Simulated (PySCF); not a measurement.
Gas-phase reaction: B2H6 + 2 BHF2 ⇌ 4 BH + 4 HF

Energies from PySCF, thermal terms from the rigid-rotor harmonic-oscillator model, ideal gas at 1 bar. † marks an energy on the PBE0/def2-TZVP geometry and frequencies; other levels use their own. MP2 and CCSD(T) freeze the core. 6-31G* has spherical d functions here. All species are closed-shell singlets. B3LYP is the form with VWN-RPA correlation. MP2 isn't extrapolated to the basis-set limit; its ΔH°(298 K) is 2302.7 kJ in def2-SVP and 2201.9 kJ in def2-TZVPP. CCSD(T) isn't extrapolated to the basis-set limit; its ΔH°(298 K) is 2161.4 kJ in def2-SVP and 2075.3 kJ in def2-TZVPP. The harmonic model lacks anharmonicity and excited electronic states, which grow with temperature; levels with a mode under 35 cm⁻¹ are left out.

ΔH° and ΔS° at 298 K: B3LYP/6-31G* 2416 kJ, 662 J/K; CCSD(T)/def2-TZVPP† 2075 kJ, 660 J/K; M06-2X/def2-TZVP† 2225 kJ, 660 J/K; MP2/def2-SVP† 2303 kJ, 660 J/K; r2SCAN/def2-TZVP† 2340 kJ, 660 J/K.

Question: With the heat capacities included, give log10 K (1 bar) at 800, 1400, 1600, 2000, 2500 K from B3LYP/6-31G*, CCSD(T)/def2-TZVPP†, M06-2X/def2-TZVP†, MP2/def2-SVP†, r2SCAN/def2-TZVP†.

Answer: 
```json
[
 {"T (K)": "800", "B3LYP/6-31G*": "-122.1", "CCSD(T)/def2-TZVPP†": "-100.0", "M06-2X/def2-TZVP†": "-109.7", "MP2/def2-SVP†": "-114.8", "r2SCAN/def2-TZVP†": "-117.2"},
 {"T (K)": "1400", "B3LYP/6-31G*": "-54.1", "CCSD(T)/def2-TZVPP†": "-41.6", "M06-2X/def2-TZVP†": "-47.2", "MP2/def2-SVP†": "-50.1", "r2SCAN/def2-TZVP†": "-51.4"},
 {"T (K)": "1600", "B3LYP/6-31G*": "-42.9", "CCSD(T)/def2-TZVPP†": "-31.9", "M06-2X/def2-TZVP†": "-36.8", "MP2/def2-SVP†": "-39.3", "r2SCAN/def2-TZVP†": "-40.5"},
 {"T (K)": "2000", "B3LYP/6-31G*": "-27.2", "CCSD(T)/def2-TZVPP†": "-18.5", "M06-2X/def2-TZVP†": "-22.4", "MP2/def2-SVP†": "-24.4", "r2SCAN/def2-TZVP†": "-25.4"},
 {"T (K)": "2500", "B3LYP/6-31G*": "-14.8", "CCSD(T)/def2-TZVPP†": "-7.8", "M06-2X/def2-TZVP†": "-11.0", "MP2/def2-SVP†": "-12.6", "r2SCAN/def2-TZVP†": "-13.4"}
]
```
